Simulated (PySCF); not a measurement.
**Computed properties of Cl2GeH, SMILES [Cl][GeH][Cl]**

Cl2GeH, SMILES [Cl][GeH][Cl] (connectivity only; charge and spin as stated), charge +1, multiplicity 1. Coordinates come from a r2SCAN-D4/def2-TZVP optimisation. The spin state was assumed, not searched. The isomer is the one that the SMILES or the coordinates give; other isomers of the formula were not compared. The values are those of a single conformer. All values are computed for the isolated molecule unless a solvent is named; none is compared with measurement here.

**Structure.** The optimised structure has C2v symmetry. All 6 harmonic modes at r2SCAN-D4/def2-TZVP (PySCF) are real, so it is a minimum. With heavy atoms numbered as in [Cl:1][GeH:2][Cl:3], the shortest bond between them is Cl1–Ge2 at 2.046 Å and the longest Ge2–Cl3 at 2.046 Å.

**Vibrations.** The strongest infrared lines (harmonic, unscaled, degenerate partners summed) lie at 543 cm⁻¹ (84 km/mol, Cl 58 %, Ge 42 %), 680 cm⁻¹ (29 km/mol, H 98 %), 485 cm⁻¹ (15 km/mol, Cl 79 %, Ge 21 %). The softest mode is at 157 cm⁻¹ and the zero-point energy is 6.5 kcal/mol.

**Electronic structure.** M06-2X/def2-TZVPD (PySCF) places the frontier levels at -16.91 and -8.19 eV, a gap of 8.72 eV and a mean polarisability of 48.0 bohr³. PBE/def2-TZVPD (PySCF) at the same geometry gives -14.17 and -9.86 eV, so its gap is 4.41 eV narrower. An orbital gap is neither the optical nor the fundamental gap.

**Excitations.** TDDFT-PBE0/def2-SVPD (PySCF) has S1 at 4.97 eV (250 nm, f = 0.000, dark); the most intense of the 10 singlets computed lies at 6.29 eV (f = 0.07). T1 (TDA) is at 4.79 eV. TDDFT-PBE/def2-SVPD (PySCF) puts S1 at 4.37 eV. No vertical singlet excitation falls in the visible range (under 3.1 eV).

**NMR.** GIAO shifts at B3LYP/pcSseg-2 (PySCF) (non-relativistic, atoms alike by connectivity averaged): ¹H at 9.5 ppm against TMS. Without spin–orbit terms, shifts of atoms bonded to Cl or Br come out too high.
